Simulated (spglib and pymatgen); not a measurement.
Simulated powder pattern, Fe Kα, λ = 1.93735 Å (kinematic, ideal powder, no thermal factors, no anomalous dispersion; the 14 strongest lines at most, above 1 %, up to 2θ = 90°):

```csv
2θ (°),I/Imax (%)
14.25,23
21.59,41
25.96,26
36.21,100
37.86,85
48.20,8.6
49.23,6.5
53.39,46
59.41,7.9
64.04,6.7
67.30,34
68.37,15
72.69,23
80.90,15
```

**Question.** Which structure gives this pattern?
(A) K2RbPrV2O8, P-3m1 (No. 164), a = b = 6.1800 Å, c = 7.9189 Å, α = β = 90.00°, γ = 120.00°
(B) K2RbSmV2O8, P-3m1 (No. 164), a = b = 6.1020 Å, c = 7.9453 Å, α = β = 90.00°, γ = 120.00°
(C) K2RbTmV2O8, P-3m1 (No. 164), a = b = 5.9725 Å, c = 7.8118 Å, α = β = 90.00°, γ = 120.00°
(D) K2RbDyV2O8, P-3m1 (No. 164), a = b = 6.0252 Å, c = 7.8524 Å, α = β = 90.00°, γ = 120.00°

**Answer.** C, K2RbTmV2O8, P-3m1 (No. 164), a = b = 5.9725 Å, c = 7.8118 Å, α = β = 90.00°, γ = 120.00°

Other candidates: K2RbPrV2O8, DFT-relaxed, Materials Project mp-1211736; K2RbDyV2O8, DFT-relaxed, Materials Project mp-1211702; K2RbSmV2O8, DFT-relaxed, Materials Project mp-1211767.

Coordinates from mp-1211717 of the Materials Project (computed, not measured). Worked out with spglib and pymatgen to 0.01 Å.
